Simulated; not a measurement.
# Structural relaxation of random alloy of the MnP-type NiSi-NiGe line, x = 0.125 (64 atoms)

Aim: bring random alloy of the MnP-type NiSi-NiGe line, x = 0.125 (64 atoms) to a nearby minimum of the energy and see what moves.

Main program and level: unnamed code; Kohn-Sham DFT, PBE, PAW (set soft_2), plane waves.

## (1) Set-up

The cell holds 64 atoms: 32 Ni, 28 Si and 4 Ge. Cell: a = 10.438 Å, b = 6.728 Å, c = 11.315 Å, α = 90.0°, β = 90.0°, γ = 90.0°. It derives from SiNi (MnP-type NiSi-NiGe) and NiGe, repeated 2×2×2. MnP-type NiSi-NiGe: 64 atoms, 4 of 32 Si sites given to Ge at random, cell and internal coordinates interpolated linearly between the end members (Vegard's rule); not relaxed, displaced by a Gaussian of 0.02 Å. Lattice constants are starting values near those of PBE.

What the set-up can't give: The host structure and its lattice constant were typed by rule, without a check against the phase diagram. The main run has no spin polarisation, so moments on Ni can't form in it, and no Hubbard term.

## (2) Single point at the start

The forces at the start show how far the geometry lies from a minimum of this functional.

input.yaml reads:

```yaml
crystal:
  lattice:
    - [10.4375, 0.0, 0.0]
    - [0.0, 6.7275, 0.0]
    - [0.0, 0.0, 11.315]
  atoms:
    - { symbol: Ni, position: [0.00701, 0.12318, 0.09282] }
    - { symbol: Ni, position: [0.24404, 0.37757, 0.33968] }
    - { symbol: Ni, position: [0.49944, 0.37274, 0.40681] }
    - { symbol: Ni, position: [0.25342, 0.12935, 0.15261] }
    - { symbol: Si, position: [0.08888, 0.12386, 0.2953] }
    - { symbol: Si, position: [0.15839, 0.37449, 0.04175] }
    - { symbol: Si, position: [0.41058, 0.37673, 0.20475] }
    - { symbol: Si, position: [0.34169, 0.12768, 0.45759] }
    - { symbol: Ni, position: [0.00563, 0.12297, 0.59353] }
    - { symbol: Ni, position: [0.24431, 0.3742, 0.84469] }
    - { symbol: Ni, position: [0.49477, 0.37382, 0.90504] }
    - { symbol: Ni, position: [0.25228, 0.123, 0.65623] }
    - { symbol: Si, position: [0.08736, 0.1257, 0.79623] }
    - { symbol: Si, position: [0.16192, 0.37443, 0.54173] }
    - { symbol: Si, position: [0.40907, 0.38003, 0.70679] }
    - { symbol: Si, position: [0.33828, 0.12557, 0.96041] }
    - { symbol: Ni, position: [0.00413, 0.62683, 0.09428] }
    - { symbol: Ni, position: [0.24543, 0.8716, 0.34313] }
    - { symbol: Ni, position: [0.4957, 0.87674, 0.40773] }
    - { symbol: Ni, position: [0.25568, 0.62585, 0.15781] }
    - { symbol: Si, position: [0.08805, 0.62872, 0.29421] }
    - { symbol: Si, position: [0.15993, 0.87645, 0.04317] }
    - { symbol: Ge, position: [0.41267, 0.87952, 0.21056] }
    - { symbol: Si, position: [0.33682, 0.62071, 0.45581] }
    - { symbol: Ni, position: [0.00421, 0.6276, 0.59431] }
    - { symbol: Ni, position: [0.24223, 0.87409, 0.84521] }
    - { symbol: Ni, position: [0.49654, 0.87727, 0.90586] }
    - { symbol: Ni, position: [0.25352, 0.62555, 0.65697] }
    - { symbol: Si, position: [0.08988, 0.62535, 0.79211] }
    - { symbol: Si, position: [0.16122, 0.87536, 0.5453] }
    - { symbol: Ge, position: [0.4128, 0.87555, 0.70604] }
    - { symbol: Si, position: [0.33828, 0.62626, 0.95684] }
    - { symbol: Ni, position: [0.50324, 0.12513, 0.09265] }
    - { symbol: Ni, position: [0.74744, 0.37367, 0.34591] }
    - { symbol: Ni, position: [0.99687, 0.37676, 0.40431] }
    - { symbol: Ni, position: [0.75422, 0.1272, 0.15456] }
    - { symbol: Si, position: [0.58899, 0.1251, 0.29087] }
    - { symbol: Si, position: [0.6611, 0.37752, 0.04178] }
    - { symbol: Si, position: [0.91117, 0.3711, 0.20663] }
    - { symbol: Si, position: [0.8364, 0.12833, 0.45742] }
    - { symbol: Ni, position: [0.50385, 0.1227, 0.596] }
    - { symbol: Ni, position: [0.74987, 0.36948, 0.84594] }
    - { symbol: Ni, position: [0.99922, 0.376, 0.90413] }
    - { symbol: Ni, position: [0.75555, 0.12446, 0.65518] }
    - { symbol: Si, position: [0.58714, 0.12664, 0.7947] }
    - { symbol: Ge, position: [0.65931, 0.37655, 0.54128] }
    - { symbol: Si, position: [0.91204, 0.37514, 0.70637] }
    - { symbol: Ge, position: [0.83931, 0.12758, 0.95803] }
    - { symbol: Ni, position: [0.50491, 0.62541, 0.09389] }
    - { symbol: Ni, position: [0.74728, 0.87569, 0.34496] }
    - { symbol: Ni, position: [0.99551, 0.86776, 0.40809] }
    - { symbol: Ni, position: [0.75809, 0.62631, 0.15607] }
    - { symbol: Si, position: [0.58924, 0.62465, 0.29333] }
    - { symbol: Si, position: [0.65835, 0.87346, 0.04154] }
    - { symbol: Si, position: [0.91098, 0.87412, 0.20758] }
    - { symbol: Si, position: [0.83917, 0.62793, 0.45708] }
    - { symbol: Ni, position: [0.5081, 0.61936, 0.59261] }
    - { symbol: Ni, position: [0.74783, 0.88252, 0.84331] }
    - { symbol: Ni, position: [0.99618, 0.87433, 0.9086] }
    - { symbol: Ni, position: [0.75335, 0.62702, 0.65568] }
    - { symbol: Si, position: [0.58706, 0.62593, 0.79419] }
    - { symbol: Si, position: [0.66298, 0.87467, 0.54221] }
    - { symbol: Si, position: [0.91158, 0.87572, 0.7072] }
    - { symbol: Si, position: [0.83936, 0.62845, 0.95735] }
kpoints:
  mp_grid: { grid: [2, 3, 2] }
hamiltonian:
  xc: pbe
scf:
  occupations: { method: fermi_dirac, width: 0.1 }
output:
  forces: true
```

The run is started by

```
> dft run input.yaml --threads 6 --pin off --max-ram 102400MiB --backend cuda --events-out ev --progress --plain --runs-dir out
```

Numbers of over 12 decimals in the logs are rounded to 6 here.

Log:

```text
Engine: dft, x86_64-unknown-linux-gnu
Pseudopotentials: kind: paw
Pseudopotential: Ni, paw, valence charge 18, recommended cutoff 420 eV (normal), Ni.paw
Pseudopotential: Si, paw, valence charge 4, recommended cutoff 420 eV (normal), Si.paw
Pseudopotential: Ge, paw, valence charge 14, recommended cutoff 420 eV (normal), Ge.paw
[... 5 lines on functional and potentials left out ...]
concurrent solve slots: 4 of 6 are kept, ahead of what memory takes: no pass of the eigensolver takes more rounds on 4
device memory: the entry about to start is reckoned to put 14.9 GiB on a device that reports 78.6 GiB free
GPU FFT provider: cuFFT
GPU libraries: cuBLAS 13.8.2, cuFFT 12.4.0, cuSOLVER 12.3.4
Crystal: 64 atoms, lattice volume = 794.520 Å³
Basis set: ecut = 420 eV, 15557 PW (Γ), exchange–correlation on 144×90×160 points (8 copies of the dense FFT grid, shifted against one another)
Bands: 436, of which v1, the nominal top of the filled ones, is band 372 counted from 1 (371 counted from 0)
Symmetry: 1 space group operations
Space group: P1 (ITA 1), of the structure as read, at distance tolerance 9.3e-5 Å
k-points: 8 of 12 (time reversal used)
[... 7 lines on functional and potentials left out ...]
Initial density: superposition of atomic densities (neutral atoms: chi_scale 0, normalization atom), corrected by the library's trained network
Initial wavefunctions: pseudopotential atomic-orbital guess
GPU buffer pool allocated for 259200 grid points (all kernels)
GPU transforms: local potential and band sums: pruned to the plane-wave sphere, on 72×45×75
Functional: x = pbe(κ = 0.804, μ = 0.219515), c = pbe(β = 0.066725)
SCF iter   1: F=—  HF=-221883.800484 eV  |F-HF|=—  |Δ(HF+E_count)|=         —  Δρ=4.46e-3  dr2=5.82e-2  ethr=1.77e-3  ⟨swp⟩=5.9  Hψ=12868  notcnv=0  defer=60
preconditioner: auto → Kerker (q_TF=auto, 2.699 Å⁻¹)  [metal: Δε(μ)=0.151 eV  Ē_g=8.286 eV  σ=0.100 eV  W_gap=0.35  n_scr=272 (ndim 8)  ℏωp=29.1 eV  f_vac=0.000  D(μ)=14.73/eV (n_scr^D=74)]
SCF iter   2: F=—  HF=-221883.791330 eV  |F-HF|=—  |Δ(HF+E_count)|=   9.15e-3  Δρ=2.18e-3  dr2=2.01e-2  ethr=7.82e-6  ⟨swp⟩=2.0  Hψ=6673  notcnv=0  defer=78
SCF iter   3: F=—  HF=-221883.795214 eV  |F-HF|=—  |Δ(HF+E_count)|=   3.88e-3  Δρ=6.86e-4  dr2=3.95e-3  ethr=2.70e-6  ⟨swp⟩=2.1  Hψ=4599  notcnv=0  defer=78
SCF iter   4: F=—  HF=-221883.799438 eV  |F-HF|=—  |Δ(HF+E_count)|=   4.22e-3  Δρ=1.80e-4  dr2=8.14e-4  ethr=5.31e-7  ⟨swp⟩=2.5  Hψ=4436  notcnv=0  defer=78
SCF iter   5: F=—  HF=-221883.790111 eV  |F-HF|=—  |Δ(HF+E_count)|=   9.33e-3  Δρ=5.82e-5  dr2=7.75e-5  ethr=1.09e-7  ⟨swp⟩=2.1  Hψ=4702  notcnv=0  defer=78
SCF iter   6: F=—  HF=-221883.795593 eV  |F-HF|=—  |Δ(HF+E_count)|=   5.48e-3  Δρ=4.00e-5  dr2=1.91e-5  ethr=1.04e-8  ⟨swp⟩=2.0  Hψ=4896  notcnv=0  defer=78
SCF iter   7: F=—  HF=-221883.795592 eV  |F-HF|=—  |Δ(HF+E_count)|=   8.56e-7  Δρ=1.62e-5  dr2=2.37e-6  ethr=2.57e-9  ⟨swp⟩=2.6  Hψ=5778  notcnv=0  defer=78
SCF iter   8: F=—  HF=-221883.795592 eV  |F-HF|=—  |Δ(HF+E_count)|=   3.19e-7  Δρ=4.57e-6  dr2=3.15e-7  ethr=3.19e-10  ⟨swp⟩=2.0  Hψ=5238  notcnv=0  defer=78
SCF iter   9: F=-221883.795591 eV  HF=-221883.795592 eV  |F-HF|=7.92e-8  |Δ(HF+E_count)|=   2.08e-8  Δρ=2.73e-6  dr2=7.00e-8  ethr=1.34e-11  ⟨swp⟩=4.0  Hψ=10138  notcnv=0
SCF 1 converged in 9 iterations: F = -221883.795591 eV  dr2 = 7.00e-8
  greatest PAW one-centre occupation: 1.001 electrons in one spin orbital (limit 2), on the Ni atom at site 56 (counted from 0), in its partial waves of l = 1
SCF converged after 9 iterations
Free energy (F): -221883.795591 eV
Harris-Foulkes:  -221883.795592 eV  (|F-HF|=7.92e-8)
Internal energy: -221883.278542 eV  (E = F + TS)
E sigma→0 (E₀):  -221883.537067 eV
Entropy (-TS):   -0.517049 eV (-8.079 meV/atom)
Fermi energy:    14.572637 eV
--- Per-component energies (eV) ---
  E_band       = -10845.280070
  E_kinetic    = 10744.969643
  E_local      = -151413.781390  (includes V_loc(G=0)·N_el)
  E_nonlocal   = 22686.319615
  E_hartree    = 65220.896777
  E_xc         = -4624.190450
  E_vxc        = -5152.947820  (∫ρ·V_xc dr)
  E_paw        = -74594.002073  (= ΣΔE_a)
  E_vpaw       = -18151.567090  (= ΣTr[D̂ρ^β])
  E_aug_tail   = 0.018811  (compensation charges beyond the density's cutoff)
  E_ewald      = -89903.509475
  E_smearing   = -0.517049  (= −TS)
  E_closure    = -0.000000  (closes the sum)
  Σ components = -221883.795591   (vs F -221883.795591, Δ=0.00e0)
--- Forces (eV/Å), atoms counted from 1 ---
  atom   1  Ni     0.00853398     0.03021716     0.56667065
  atom   2  Ni     0.22804006    -0.23411357     0.34585915
  atom   3  Ni    -0.87270427     0.06978851    -0.78420982
  atom   4  Ni    -0.31313393     0.07253636     0.38959740
  atom   5  Si     0.16646452    -0.10451323    -0.34821339
  atom   6  Si     0.17468818     0.31479332     0.05489911
  atom   7  Si    -0.02708812    -0.03909210     0.33583769
  atom   8  Si    -0.22286715    -0.07462447     0.04137045
  atom   9  Ni    -0.23237512     0.15136744    -0.01737691
  atom  10  Ni     0.25377896     0.02357922    -0.06397464
  atom  11  Ni     0.05945946     0.16065431     0.19206249
  atom  12  Ni    -0.18800864     0.45366972    -0.02916510
  atom  13  Si     0.32969881    -0.16477813    -0.54929873
  atom  14  Si    -0.16566209    -0.00508807    -0.13273262
[...]
atom  63  Si    -0.11429439    -0.01774553     0.21708239
  atom  64  Si     0.03783527    -0.10825052     0.02009682
  max |Σ_I F_I| component: 1.53e-5 eV/Å
```

Run time: 4.2 s. Hardware: 1 × NVIDIA H100 80GB HBM3 with 6 threads of AMD EPYC 7R13 (Zen 3), shared host; peak memory 1.3 GiB.

In the SCF lines HF is the Harris–Foulkes energy and dr2 the Hartree energy of the density residual, in eV; the loop may stop once dr2 is under the threshold and the program's other checks hold. Hψ counts applications of the Hamiltonian.

That memory is the host's; the program planned up to 14.9 GiB on the GPU.

Numbers from this run:

```yaml
free_energy: -221883.7956 eV
free_energy_per_atom: -3466.9343 eV/atom
scf_cycles: 9
r_m_s_force_component: 0.298 eV/Å
longest_force: 1.238 eV/Å
fermi_energy: 14.57 eV
```

The r.m.s. force component of 0.30 eV/Å sets the starting point.

Length of the force by element:

```csv
element,coordination,atoms,mean length of the force (eV/Å),spread,least,most
Ge,all,4,0.565,0.0718,0.451,0.641
Ni,all,32,0.525,0.254,0.137,1.24
Si,all,28,0.376,0.183,0.116,0.825
```

## (3) Cell and atoms relaxed

The cell is relaxed with the atoms, since the starting lattice needn't suit this functional.

input.yaml, as its differences from that of step 2:

```diff
@@ -15 +15,5 @@
   forces: true
+relax:
+  f_tol: 0.04
+  max_steps: 150
+  cell: {}
```

Log:

```text
[...]
GPU FFT provider: cuFFT
GPU libraries: cuBLAS 13.8.2, cuFFT 12.4.0, cuSOLVER 12.3.4
Crystal: 64 atoms, lattice volume = 794.520 Å³
Basis set: ecut = 420 eV, 15557 PW (Γ), exchange–correlation on 144×90×160 points (8 copies of the dense FFT grid, shifted against one another)
Bands: 447, of which v1, the nominal top of the filled ones, is band 372 counted from 1 (371 counted from 0)
Symmetry: 1 space group operations
[...]
k-points: 8 of 12 (time reversal used)
[...]
GPU buffer pool allocated for 259200 grid points (all kernels)
[...]
SCF iter   1: F=—  HF=-221883.799702 eV  |F-HF|=—  |Δ(HF+E_count)|=         —  Δρ=4.47e-3  dr2=5.85e-2  ethr=1.77e-3  ⟨swp⟩=5.6  Hψ=13158  notcnv=0  defer=108
[...]
SCF iter   9: F=-221883.795591 eV  HF=-221883.795592 eV  |F-HF|=8.08e-8  |Δ(HF+E_count)|=   2.66e-8  Δρ=2.35e-6  dr2=6.60e-8  ethr=1.34e-11  ⟨swp⟩=4.0  Hψ=10251  notcnv=0
SCF 1 converged in 9 iterations: F = -221883.795591 eV  dr2 = 6.60e-8
[...]
relax step   1: F+E_penalty+E_count = -221883.79559149 eV  Δ(F+E_penalty+E_count) = +0.000e0 eV  max|allowed force component| = 8.924e-1 eV/Å  Δτ_max = 0.0000 Å  P = -0.055 GPa  Ω = 794.520 Å³  (9 SCF iters, dr2 threshold 1.00e-7 eV, accepted)
[...]
relax step   2: F+E_penalty+E_count = -221884.23889216 eV  Δ(F+E_penalty+E_count) = -4.433e-1 eV  max|allowed force component| = 5.414e-1 eV/Å  Δτ_max = 0.0387 Å  P = -0.127 GPa  Ω = 794.526 Å³  energy of the carried Pulay correction = -1.930e-6 eV  (7 SCF iters, dr2 threshold 6.40e-6 eV, accepted)
[...]
relax step   3: F+E_penalty+E_count = -221884.52817204 eV  Δ(F+E_penalty+E_count) = -2.893e-1 eV  max|allowed force component| = 7.304e-2 eV/Å  Δτ_max = 0.0804 Å  P = -0.001 GPa  Ω = 794.293 Å³  energy of the carried Pulay correction = +6.713e-5 eV  (8 SCF iters, dr2 threshold 6.40e-6 eV, accepted)
[...]
relax step   4: F+E_penalty+E_count = -221884.53300458 eV  Δ(F+E_penalty+E_count) = -4.833e-3 eV  max|allowed force component| = 1.498e-2 eV/Å  Δτ_max = 0.0090 Å  P = +0.117 GPa  Ω = 793.811 Å³  energy of the carried Pulay correction = +2.097e-4 eV  (7 SCF iters, dr2 threshold 3.33e-7 eV, accepted)
[...]
relax step   5: F+E_penalty+E_count = -221884.53321045 eV  Δ(F+E_penalty+E_count) = -2.059e-4 eV  max|allowed force component| = 3.401e-3 eV/Å  Δτ_max = 0.0015 Å  P = -0.005 GPa  Ω = 794.393 Å³  energy of the carried Pulay correction = +3.739e-5 eV  (6 SCF iters, dr2 threshold 6.62e-8 eV, accepted)
[...]
relax step   6: F+E_penalty+E_count = -221884.53349377 eV  Δ(F+E_penalty+E_count) = -2.833e-4 eV  max|allowed force component| = 3.459e-3 eV/Å  Δτ_max = 0.0000 Å  P = -0.002 GPa  Ω = 794.393 Å³  stress off target by 8.02e-3 GPa  SCF on the basis re-selected at this cell (its energy is not comparable with the rows above)  (6 SCF iters)
basis re-selected at this cell: Δ(F+E_penalty+E_count) = -2.833e-4 eV, ΔP = +0.003 GPa vs the last step (what re-selecting the basis moved, of the pressure what is left beyond the Pulay correction that the steps carried, after the strain that the cell walked since its last selection, [...]
SCF converged after 6 iterations
Free energy (F): -221884.533494 eV
[...]
Internal energy: -221884.079999 eV  (E = F + TS)
E sigma→0 (E₀):  -221884.306747 eV
Entropy (-TS):   -0.453494 eV (-7.086 meV/atom)
Fermi energy:    14.629662 eV
[...]
--- Forces (eV/Å), atoms counted from 1 ---
  atom   1  Ni     0.00078997    -0.00019995    -0.00008629
  atom   2  Ni     0.00077660    -0.00004935    -0.00158545
  atom   3  Ni    -0.00009484     0.00004395     0.00043145
  atom   4  Ni    -0.00125578     0.00109152     0.00037776
  atom   5  Si     0.00172972    -0.00011041     0.00006622
  atom   6  Si    -0.00119890    -0.00017061     0.00011249
  atom   7  Si    -0.00141060    -0.00003076    -0.00017442
  atom   8  Si     0.00257433    -0.00011402    -0.00003176
  atom   9  Ni    -0.00060048     0.00016330    -0.00046624
  atom  10  Ni    -0.00007324    -0.00029365    -0.00133440
  atom  11  Ni     0.00043683    -0.00024929     0.00043698
  atom  12  Ni    -0.00022539     0.00091972     0.00028555
  atom  13  Si     0.00108037     0.00021290     0.00143762
  atom  14  Si    -0.00158713    -0.00012006     0.00027172
[...]
atom  63  Si    -0.00331098     0.00069107     0.00021547
  atom  64  Si     0.00214003     0.00062886    -0.00056145
  max |Σ_I F_I| component: 1.01e-6 eV/Å
--- Stress (GPa, compression-positive) ---
        0.006797      -0.000001      -0.000185
       -0.000001      -0.005170       0.000229
       -0.000185       0.000229      -0.008000
  P = ⅓ Tr σ = -0.0021 GPa (-0.021 kbar)
--- Band table (eV; the first three rows and the last of 8) ---
[...]
--- Relaxed structure (5 steps of the walk, 5 accepted, 1 SCFs on fresh bases) ---
  F+E_penalty+E_count = -221884.53349377 eV   max|allowed force component| = 3.459e-3 eV/Å   (the final SCF, on the basis selected at the relaxed cell)
  cell:  # Å, volume = 794.3934 Å³
    - [10.549067, -0.000229587, 0.000146219]
    - [-0.000147981, 6.602421, 0.000152866]
    - [0.000158512, 0.000257106, 11.405607]
  atoms:
    - { symbol: Ni, position: [0.0063151, 0.124326, 0.097173] }
    - { symbol: Ni, position: [0.245506, 0.375404, 0.344065] }
    - { symbol: Ni, position: [0.493519, 0.375532, 0.403166] }
    - { symbol: Ni, position: [0.251105, 0.133125, 0.154992] }
[...]
- { symbol: Si, position: [0.840120, 0.626203, 0.962006] }
```

Wall time 18 s (1 × NVIDIA H100 80GB HBM3 with 6 threads); peak memory 1.4 GiB.

That memory is the host's; the program planned up to 15.1 GiB on the GPU.

The program notes that the band table was not solved further than the SCF left it.

Relaxation path:

```csv
step,energy less that of the first step (eV),largest force component (eV/Å),pressure (GPa),volume (Å³)
1,0.0000,0.8924,-0.06,794.52
2,-0.4433,0.5414,-0.13,794.53
3,-0.7326,0.0730,0.00,794.29
4,-0.7374,0.0150,0.12,793.81
5,-0.7376,0.0034,0.00,794.39
6*,-0.7379,0.0035,0.00,794.39
```

Relaxation steps marked * repeat the geometry before them on a plane-wave basis chosen anew for their cell, so energy and pressure can jump there.

```csv
cell as run,before,after,change
a (Å),10.438,10.549,+1.1 %
b (Å),6.728,6.602,-1.9 %
c (Å),11.315,11.406,+0.8 %
volume (Å³/atom),12.41,12.41,-0.0 %
```

The atoms that moved most (Å, as changes of fractional coordinates times the final cell):

```csv
atom,dx,dy,dz,length
Ni42,-0.045,0.094,-0.042,0.113
Ni58,-0.034,-0.101,0.000,0.107
Ge31,-0.073,0.005,0.044,0.085
Si45,0.061,-0.004,-0.054,0.081
Ni20,-0.052,-0.053,-0.031,0.081
Ni12,-0.032,0.072,-0.017,0.080
Si40,0.062,-0.039,0.025,0.078
Ni3,-0.062,0.018,-0.042,0.077
```

The relaxation changed the energy by -11.5 meV/atom, and atoms moved by 0.056 Å r.m.s., 0.11 Å at most.

## (4) Distances and neighbours after relaxation

Density 6.18 g/cm³, 12.41 Å³ an atom.

Pair distribution functions g(r), in bins of 0.2 Å:

```csv
r (Å),total,Ni-Ni,Ni-Si,Ni-Ge,Si-Si,Si-Ge,Ge-Ge
2.20,0.74,0.00,1.71,0.00,0.00,0.00,0.00
2.40,4.54,0.00,8.93,10.19,0.00,0.00,0.00
2.60,1.01,1.99,0.00,0.00,2.71,0.00,0.00
2.80,1.00,3.36,0.00,0.00,0.00,3.04,0.00
3.00,0.00,0.00,0.00,0.00,0.00,0.00,0.00
3.20,0.78,0.77,0.00,0.00,2.33,2.65,0.00
3.40,1.45,1.04,0.00,0.00,4.65,5.50,0.00
3.60,0.38,0.00,0.76,0.79,0.00,0.00,0.00
3.80,0.77,0.57,0.57,0.66,1.30,1.52,0.00
4.00,1.84,0.71,3.32,3.33,0.00,0.00,0.00
4.20,1.58,5.58,0.39,0.29,0.00,0.00,0.00
4.40,0.34,1.02,0.12,0.49,0.00,0.00,0.00
4.60,0.85,0.00,0.36,0.00,2.79,2.62,3.62
4.80,1.31,0.00,2.59,2.78,0.00,0.00,0.00
5.00,0.49,0.00,1.04,0.59,0.00,0.00,0.00
5.20,1.03,0.62,1.42,1.83,0.58,0.61,0.00
5.40,0.72,0.76,0.34,0.25,1.47,1.56,1.37
5.60,1.75,0.83,1.69,1.67,2.87,2.31,6.20
5.80,0.73,0.88,0.27,0.29,1.48,1.53,1.21
6.00,0.61,0.92,0.31,0.28,0.81,1.23,0.00
6.20,1.14,2.31,0.52,0.52,1.24,1.17,0.00
6.40,1.18,1.11,1.81,1.73,0.00,0.00,0.00
6.60,1.82,3.04,1.41,1.69,1.41,1.04,3.60
6.80,0.56,0.07,0.70,0.49,0.86,0.72,1.71
7.00,0.69,0.52,0.95,0.95,0.39,0.17,0.00
7.20,0.95,0.60,1.15,1.15,0.88,0.82,1.55
7.40,0.97,0.19,1.14,1.17,1.35,1.56,1.48
7.60,0.74,1.01,0.64,0.56,0.66,0.78,0.00
```

(Continued in part 2 of 2.)

[Logs are printed without paths, hosts, clocks, repeated set-up lines and the standing remarks that a program may print on its own settings, such as how far it seeks lower states.]

[Hosts, paths, dates, database ids (printed as entryN), source tags and the programs' standing remarks are cut or masked in the printed files.]
